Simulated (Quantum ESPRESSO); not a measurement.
Field gradients of Tl$_{2}$SnCl$_{6}$ from PBE PAW (JTH datasets; density from pw.x of a modified build of Quantum ESPRESSO, gradients reconstructed from it by a script). The input of pw.x:

```
&CONTROL
  calculation = 'scf'
  prefix = 'x'
  pseudo_dir = './pseudo'
  outdir = './out'
  tprnfor = .true.
/
&SYSTEM
  ibrav = 0
  nat = 9
  ntyp = 3
  ecutwfc = 50
  ecutrho = 200
  occupations = 'fixed'
  nbnd = 45
/
&ELECTRONS
  conv_thr = 1e-11
/
ATOMIC_SPECIES
Tl 204.380 Tl.GGA_PBE-JTH.UPF
Sn 118.710 Sn.GGA_PBE-JTH.UPF
Cl 35.450 Cl.GGA_PBE-JTH.UPF
CELL_PARAMETERS angstrom
   -0.000000000000     5.058983950000     4.908717100000
    5.058983950000    -0.000000000000     4.908717100000
    5.058983950000     5.058983950000     0.000000000000
ATOMIC_POSITIONS crystal
Tl     0.750000000000     0.750000000000     0.750000000000
Tl     0.250000000000     0.250000000000     0.250000000000
Sn     0.000000000000     0.000000000000    -0.000000000000
Cl     0.750439908500     0.750439908500     0.249560091500
Cl     0.249560091500     0.249560091500     0.750439908500
Cl     0.243482089700     0.756517910300     0.756517910300
Cl     0.756517910300     0.243482089700     0.243482089700
Cl     0.756517910300     0.243482089700     0.756517910300
Cl     0.243482089700     0.756517910300     0.243482089700
K_POINTS automatic
4 4 4 0 0 0
```
The cell was made here from a computed Materials Project entry: strained by -2 % along the cube axis and by +1 % across it, atoms relaxed (PBE without dispersion, pw.x of Quantum ESPRESSO, symmetry kept). The parent is Tl2SnCl6 in Fm-3m; whether this form has been observed was not checked. Stability against distortions was not tested.

Vzz is the sum of three terms, each taken along its main axis: the smooth valence density, the ions (nucleus and frozen core) with the augmentation charges of all other spheres, and the all-electron minus smooth density in the atom's own sphere. The split hangs on the datasets.  Cores are frozen. Against all-electron runs on small test molecules, this scheme's |Vzz| missed by −3 to −9 % on Cl. Tl, Sn had no test against all-electron runs. Spin–orbit coupling is left out, a limit on Tl, Sn.

```json
[
 {"site": "Tl (atoms 1, 2)", "smooth valence density": "0.002", "ions and other spheres": "-0.002", "own sphere": "?", "Vzz (a.u.)": "?"},
 {"site": "Sn (atom 3)", "smooth valence density": "-0.006", "ions and other spheres": "0.006", "own sphere": "?", "Vzz (a.u.)": "?"},
 {"site": "Cl1 (atoms 4, 5)", "smooth valence density": "-0.048", "ions and other spheres": "0.175", "own sphere": "?", "Vzz (a.u.)": "?"},
 {"site": "Cl2 (atoms 6, 7, 8, 9)", "smooth valence density": "-0.053", "ions and other spheres": "0.173", "own sphere": "?", "Vzz (a.u.)": "?"}
]
```

### Question
Complete the blanks.

### Answer

- Tl (atoms 1, 2), own sphere: -0.033
- Tl (atoms 1, 2), Vzz (a.u.): -0.033
- Sn (atom 3), own sphere: -0.122
- Sn (atom 3), Vzz (a.u.): -0.122
- Cl1 (atoms 4, 5), own sphere: 1.511
- Cl1 (atoms 4, 5), Vzz (a.u.): 1.638
- Cl2 (atoms 6, 7, 8, 9), own sphere: 1.428
- Cl2 (atoms 6, 7, 8, 9), Vzz (a.u.): 1.549
